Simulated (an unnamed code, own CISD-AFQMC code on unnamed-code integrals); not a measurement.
CHNS, SMILES `N#CS` (charge 0, multiplicity 1).

Cartesian coordinates (Å):
```xyz
4

N      1.7627    -0.2697     0.0053
C      0.6629     0.0814     0.0018
S     -0.9134     0.6972    -0.0034
H     -1.5122    -0.5089    -0.0038
```
Charge 0, multiplicity 1.

Frozen-core correlation energies in cc-pVTZ at a geometry from B3LYP-D3(BJ)/def2-TZVP, on an HF energy of -490.45610 Ha (<S^2> = 0.00). Wave-function levels are from the unnamed code, the walk from an own CISD-AFQMC code on the unnamed code integrals (time step 0.005/Ha, trial state from CCSD amplitudes, largest double 0.05).

```json
[
 {"level": "MP2", "correlation energy (mHa)": "-513.4"},
 {"level": "CCSD", "correlation energy (mHa)": "-528.8"},
 {"level": "CCSD(T)", "correlation energy (mHa)": "-556.8"}
]
```

What correlation energy does phaseless AFQMC give, and where does it lie among these levels?

-558.7 ± 0.4 mHa (one standard error). AFQMC minus each level: MP2 -45.3 mHa, CCSD -29.9 mHa, CCSD(T) -2.0 mHa.
